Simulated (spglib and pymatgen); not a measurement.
**TlF: one structure**

This cell was written in a non-standard basis with a shifted origin.

```cif
data_F2Tl2
_chemical_formula_sum 'F2 Tl2'
_space_group_name_H-M_alt 'P 1'
_space_group_IT_number 1
_cell_length_a 3.68893
_cell_length_b 5.21693
_cell_length_c 6.22358
_cell_angle_alpha 90.000
_cell_angle_beta 90.000
_cell_angle_gamma 45.000
loop_
_space_group_symop_operation_xyz
  'x, y, z'
loop_
_atom_site_label
_atom_site_type_symbol
_atom_site_fract_x
_atom_site_fract_y
_atom_site_fract_z
_atom_site_occupancy
F1 F 0.83613 0.41397 0.24405 1
F2 F 0.83613 0.91397 0.51559 1
Tl1 Tl 0.83613 0.91397 0.12399 1
Tl2 Tl 0.83613 0.41397 0.63565 1
```

Q: Reduce this cell to its standard setting and name the space group.

A: Tetragonal, point group 4/mmm, Pearson symbol tP4; the primitive cell holds 4 atoms. Sites, in one of the equivalent choices of origin:

Space group P4/nmm, origin choice 1 (No. 129); a = b = 3.6889 Å, c = 6.2236 Å, α = β = γ = 90.00°

| atom | site | symmetry | x | y | z |
|---|---|---|---|---|---|
| Tl | 2c | 4mm | 0.5000 | 0.0000 | 0.2558 |
| F | 2c | 4mm | 0.0000 | 0.5000 | 0.1358 |

Coordinates from mp-557835 of the Materials Project (computed, not measured). By spglib and pymatgen, symprec 0.01 Å.
